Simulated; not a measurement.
Unnamed-code run on Mg₂Sn (Fd-3m, 6 atoms in the cell): self-consistent single point

Computed with PBE (plane waves, PAW; the unnamed code).

Input:

Input for the unnamed code:
```yaml
crystal:
  lattice:
    - [0.000000, 4.191595, 4.191595]
    - [4.191595, 0.000000, 4.191595]
    - [4.191595, 4.191595, 0.000000]
  atoms:
    - { symbol: Mg, position: [0.125000, 0.125000, 0.125000] }
    - { symbol: Mg, position: [0.625000, 0.125000, 0.125000] }
    - { symbol: Mg, position: [0.125000, 0.625000, 0.125000] }
    - { symbol: Mg, position: [0.125000, 0.125000, 0.625000] }
    - { symbol: Sn, position: [0.750000, 0.750000, 0.750000] }
    - { symbol: Sn, position: [0.500000, 0.500000, 0.500000] }
basis:
  ecutwfc: 30.9 Ry
kpoints:
  mp_grid: { grid: [7, 7, 7] }
hamiltonian:
  xc: pbe
  pseudopotentials: { kind: paw }
scf:
  occupations: { method: gaussian, width: 0.0073 Ry }
output:
  forces: true
  eigenvalues: true
  stress: true
```

Log, with long lists cut:

```
WARN dft: RAYON_NUM_THREADS=1 ignored (pool sized by the plan → 1); use --threads N
Pseudopotentials: kind: paw
Pseudopotential: Mg, paw, valence charge 10
Pseudopotential: Sn, paw, valence charge 14
Crystal: 6 atoms, lattice volume = 147.288 Å³
Basis set: ecut = 420.4159175005146 eV, 2891 PW (Γ), exchange–correlation on 80×80×80 points (8 copies of the dense FFT grid, shifted against one another)
Bands: 41, of which v1, the nominal top of the filled ones, is band 34 counted from 1 (33 counted from 0)
Symmetry: 48 space group operations
Space group: Fd-3m (ITA 227), of the structure as read, at distance tolerance 5.3e-5 Å
k-points: 20 of 343
Initial density: superposition of atomic densities (neutral atoms: chi_scale 0, normalization atom), corrected by the library's trained network
Initial wavefunctions: pseudopotential atomic-orbital guess
Eigensolver: davidson
Functional: x = pbe(κ = 0.804, μ = 0.2195149727645171), c = pbe(β = 0.06672455060314922)
SCF iter   1: F=—  HF=-19743.524635 eV  |F-HF|=—  |Δ(HF+E_count)|=         —  Δρ=8.40e-4  dr2=1.05e-3  ethr=1.77e-3  ⟨swp⟩=8.3  Hψ=3790  notcnv=0
all-band conjugate gradients solve this SCF's bands
preconditioner: auto → Kerker (q_TF=auto, 2.399 Å⁻¹)
SCF iter   2: F=—  HF=-19743.524758 eV  |F-HF|=—  |Δ(HF+E_count)|=   1.22e-4  Δρ=4.96e-4  dr2=3.67e-4  ethr=1.54e-6  ⟨swp⟩=2.4  Hψ=1255  notcnv=0
SCF iter   3: F=—  HF=-19743.524952 eV  |F-HF|=—  |Δ(HF+E_count)|=   1.94e-4  Δρ=1.03e-4  dr2=2.66e-5  ethr=5.40e-7  ⟨swp⟩=2.2  Hψ=1068  notcnv=0
SCF iter   4: F=—  HF=-19743.524946 eV  |F-HF|=—  |Δ(HF+E_count)|=   6.13e-6  Δρ=3.33e-5  dr2=8.67e-7  ethr=3.91e-8  ⟨swp⟩=2.0  Hψ=1081  notcnv=0
iter 5 did not close the SCF: its close was put off for the readings that it lacked (scf_convergence_deferred on its scf_iter line)
SCF iter   5: F=-19743.524947 eV  HF=-19743.524947 eV  |F-HF|=1.87e-8  |Δ(HF+E_count)|=   1.19e-6  Δρ=4.25e-6  dr2=4.85e-8  ethr=1.27e-9  ⟨swp⟩=2.0  Hψ=1132  notcnv=0
SCF iter   6: F=-19743.524947 eV  HF=-19743.524947 eV  |F-HF|=4.16e-9  |Δ(HF+E_count)|=   3.90e-9  Δρ=1.37e-6  dr2=5.31e-9  ethr=7.13e-11  ⟨swp⟩=6.5  Hψ=3275  notcnv=0
SCF 1 converged in 6 iterations: F = -19743.524947 eV  dr2 = 5.31e-9
SCF converged after 6 iterations
Free energy (F): -19743.524947 eV
Harris-Foulkes:  -19743.524947 eV  (|F-HF|=4.16e-9)
Internal energy: -19743.505036 eV  (E = F + TS)
E sigma→0 (E₀):  -19743.514992 eV
Entropy (-TS):   -0.019911 eV (-3.319 meV/atom)
Fermi energy:    7.637736 eV
--- Per-component energies (eV) ---
  E_band       = -1613.088209
  E_kinetic    = 670.530783
  E_local      = -8195.600825  (includes V_loc(G=0)·N_el)
  E_nonlocal   = 317.486854
  E_hartree    = 3376.482035
  E_xc         = -878.782162
  E_vxc        = -338.474211  (∫ρ·V_xc dr)
  E_paw        = -9440.447450  (= ΣΔE_a)
  E_vpaw       = -819.996327  (= ΣTr[D̂ρ^β])
  E_aug_tail   = -0.000017  (compensation charges beyond the density's cutoff)
  E_ewald      = -5593.174255
  E_smearing   = -0.019911  (= −TS)
  E_closure    = 0.000000  (closes the sum)
  Σ components = -19743.524947   (vs F -19743.524947, Δ=0.00e0)
--- Forces (eV/Å), atoms counted from 1 ---
  atom   1  Mg     0.00000000    -0.00000000    -0.00000000
   [... zero for the other atoms too ...]
  max |Σ_I F_I| component: 5.78e-18 eV/Å
--- Stress (GPa, compression-positive) ---
       -0.710509      -0.000000      -0.000000
       -0.000000      -0.710509       0.000000
       -0.000000       0.000000      -0.710509
  P = ⅓ Tr σ = -0.7105 GPa (-7.105 kbar)
  The stress holds the Pulay correction. Without it, at fixed plane waves, as pw.x and ABINIT print it: P = -0.7219 GPa
--- Band table (eV; the first three rows and the last of 20) ---
  k-point 0: bands = ["-68.6664", "-68.6609", "-68.6609", "-68.6609", "-35.4430", "-35.4352", "-35.4352", "-35.4352", "-35.4316", "-35.4316", "-35.4114", "-35.4114", "-35.4114", "-35.3843", "-35.3843", "-35.3843", "-13.8218", "-13.8218", "-13.8218", [...]
  k-point 1: bands = ["-68.6662", "-68.6611", "-68.6609", "-68.6609", "-35.4412", "-35.4346", "-35.4345", "-35.4345", "-35.4311", "-35.4311", "-35.4123", "-35.4123", "-35.4114", "-35.3868", "-35.3846", "-35.3846", "-13.8237", "-13.8237", "-13.8212", [...]
  k-point 2: bands = ["-68.6657", "-68.6616", "-68.6609", "-68.6609", "-35.4385", "-35.4336", "-35.4336", "-35.4306", "-35.4288", "-35.4288", "-35.4149", "-35.4149", "-35.4114", "-35.3935", "-35.3852", "-35.3852", "-13.8253", "-13.8253", "-13.8197", [...]
  k-point 19: bands = ["-68.6640", "-68.6633", "-68.6609", "-68.6609", "-35.4330", "-35.4305", "-35.4291", "-35.4282", "-35.4240", "-35.4224", "-35.4190", "-35.4162", "-35.4129", "-35.4081", "-35.3884", "-35.3874", "-13.8297", "-13.8285", [...]
```

The run converged in 6 iterations.

The starting cell was generated: these elements placed on a structure prototype, without a prior relaxation; it need not be a known phase or ordering of this composition. Its lattice was rescaled by a random factor within 2.5 % of one. The unnamed code's pressure includes its estimate of the finite-basis (Pulay) stress.
